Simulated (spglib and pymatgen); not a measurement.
Space group Amm2 (No. 38); a = 3.696 Å, b = 4.552 Å, c = 5.985 Å, α = β = γ = 90.00°

```
atom  site  symmetry       x       y       z
----  ----  --------  ------  ------  ------
Gd      2a       mm2  0.0000  0.0000  0.9937
Fe      2b       mm2  0.5000  0.5000  0.8907
C       4e       m..  0.5000  0.3459  0.2003
```

Decompose the zone-centre vibrations into irreducible representations and say which are IR or Raman active.

Point group mm2, 4 atoms in the primitive cell, 12 modes. Γ = 4A1 + A2 + 3B1 + 4B2. Acoustic: A1 + B1 + B2. IR active: 3A1 + 2B1 + 3B2. Raman active: 3A1 + A2 + 2B1 + 3B2. Silent: none. (Labels as in phonopy's character tables, standard setting.)

Which tensor components does the point group allow?


```
Quantity                                                                                Value
------------------------  -------------------------------------------------------------------
Point group                                                                               mm2
Centre of inversion                                                                        no
Chiral (Sohncke) group                                                                     no
Spontaneous polarisation                                                allowed, components z
Dielectric tensor                                       3 independent; non-zero ε11, ε22, ε33
Piezoelectric tensor                          5 independent; non-zero d15, d24, d31, d32, d33
Elastic tensor            9 independent; non-zero C11, C12, C13, C22, C23, C33, C44, C55, C66
```

(Cartesian frame: a along x, b in the xy plane; Voigt indices.)

Coordinates from mp-1018176 of the Materials Project (computed, not measured). By spglib and pymatgen, symprec 0.01 Å.
